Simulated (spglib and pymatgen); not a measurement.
## CeCoGe3 structure problem

This cell was written in a non-standard basis with a shifted origin.

```yaml
crystal:
  lattice:
    - [-1.62096, -9.62209, 0.69641]
    - [0.68002, -5.25112, -2.26294]
    - [3.41014, 4.48448, 1.19078]
  atoms:
    - { symbol: Ce, position: [0.50333, 0.44274, 0.83571] }
    - { symbol: Co, position: [0.16994, 0.44274, 0.83571] }
    - { symbol: Ge, position: [0.93734, 0.44274, 0.83571] }
    - { symbol: Ge, position: [0.76314, 0.94274, 0.33571] }
    - { symbol: Ge, position: [0.26314, 0.94274, 0.33571] }
```

Question: Determine the space group and list the independent atoms.

Answer: Tetragonal, point group 4mm, Pearson symbol tI10; the primitive cell holds 5 atoms. Sites, in one of the equivalent choices of origin:

Space group I4mm (No. 107); a = b = 4.2973 Å, c = 9.7825 Å, α = β = γ = 90.00°

```json
[
 {"atom": "Ce", "site": "2a", "symmetry": "4mm", "x": "0.0000", "y": "0.0000", "z": "0.3364"},
 {"atom": "Co", "site": "2a", "symmetry": "4mm", "x": "0.0000", "y": "0.0000", "z": "0.0030"},
 {"atom": "Ge", "site": "4b", "symmetry": "2mm.", "x": "0.0000", "y": "0.5000", "z": "0.0962"},
 {"atom": "Ge", "site": "2a", "symmetry": "4mm", "x": "0.0000", "y": "0.0000", "z": "0.7704"}
]
```

Structure: Materials Project mp-21116, relaxed with DFT. Worked out with spglib and pymatgen to 0.01 Å.
